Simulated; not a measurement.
Species: sum formula MoOH, charge 0, multiplicity 6. The spin state was set by rule; other spins were not relaxed. 
Geometry from a B3LYP-D3(BJ)/def2-TZVP optimisation:
```xyz
3

Mo    -0.0308    -0.0098    -0.3489
O      0.0488     0.0496     1.5788
H      0.9042     0.0159     2.0233
```
Charge 0, spin multiplicity 6.

Basis-set convergence of Hartree-Fock and MP2 correlation energies (hartree) with the program. Valence correlation only, unless marked. UHF or UKS for open shells. No spin-orbit coupling. The frozen core is the preceding noble-gas configuration, with the filled d and f shells of earlier blocks. In def2 rows, elements after Kr have scalar-relativistic effective core potentials.

```csv
basis,functions,E(HF),"E(corr, MP2)"
def2-SVP,50,-142.93333,-0.26483
def2-TZVPP,101,-143.05442,-0.34863
def2-QZVPP,168,-143.06009,-0.37513
```

Extrapolating the two largest sets (X = 3 and 4) as X^-3: E(corr) = (64·(-0.37513) - 27·(-0.34863))/37 = -0.3945 Eh, an estimate of the basis-set limit. The largest set recovers 95.1 % of it, the smallest 67.1 %.
